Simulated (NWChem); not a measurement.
Atomisation of C$_{3}$H$_{5}$FOSi

```
C
H 1 1.1116
O 1 1.4853 2 110.05
C 3 1.4041 1 88.33 2 118.29
C 4 1.3529 3 95.89 1 -1.40
F 5 1.3285 4 137.59 3 178.34
H 4 1.0972 5 142.10 6 -0.10
Si 1 1.9129 2 113.60 3 -121.62
H 8 1.4998 1 108.06 2 176.36
H 8 1.5024 9 110.82 1 119.87
H 8 1.5047 9 110.19 10 120.82
```
Charge 0, spin multiplicity 1.

Everything below was run with NWChem. The geometry was optimised at PBE/def2-SVP, with no frequency check, so it may be a saddle point. It is one conformer; others weren't searched.

Basis set: def2-SVP. The atomisation energy is electronic alone: no zero-point, thermal, spin-orbit or counterpoise terms. No value is extrapolated to the basis-set limit. Free atoms are single determinants with multiplicities F 2, C 3, O 3, Si 3, H 2. Correlated methods freeze the same cores in atoms and molecule, 10 orbitals in all.

The cost column gives rough processor time relative to HF; each entry includes its own SCF. Costs are the molecule's.

B3LYP has NWChem's definition, with VWN1-RPA local correlation. GW and range-separated runs recompute their integrals, the others keep them in memory, which bears on the times. The structure started from a generated list of species. No SCF solution was tested for a lower state. Open-shell Hartree-Fock references start from PBE0 orbitals; any time given for them includes that run.

```tsv
method	atomisation energy (kcal/mol)	relative cost
HF	708.3	1
B3LYP	___	under 3
PBE	1054.9	under 3
TPSS	1031.2	4
BLYP	1015.5	under 3
MP2	976.7	under 3
PBE0	___	under 3
LC-wPBE (omega 0.3 per bohr)	1038.0	20
```

**Question.** What belongs in the gaps?

**Answer.** 
- B3LYP, atomisation energy (kcal/mol): 1010.3
- PBE0, atomisation energy (kcal/mol): 1023.1
